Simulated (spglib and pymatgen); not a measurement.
Space group C2/c (No. 15); a = 6.5957 Å, b = 4.1626 Å, c = 7.3841 Å, α = γ = 90.00°, β = 107.32°

```json
[
 {"atom": "Ca", "site": "4e", "symmetry": "2", "x": "0.0000", "y": "0.1745", "z": "0.2500"},
 {"atom": "C", "site": "8f", "symmetry": "1", "x": "0.2802", "y": "0.1405", "z": "0.0601"}
]
```

Q: Decompose the zone-centre vibrations into irreducible representations and say which are IR or Raman active.

A: Point group 2/m, 6 atoms in the primitive cell, 18 modes. Γ = 4Ag + 5Bg + 4Au + 5Bu. Acoustic: Au + 2Bu. IR active: 3Au + 3Bu. Raman active: 4Ag + 5Bg. Silent: none. (Labels as in phonopy's character tables, standard setting.)

The structure is the DFT-relaxed one (GGA, GGA+U or r2SCAN) of Materials Project entry mp-1575. By spglib and pymatgen, symprec 0.01 Å.
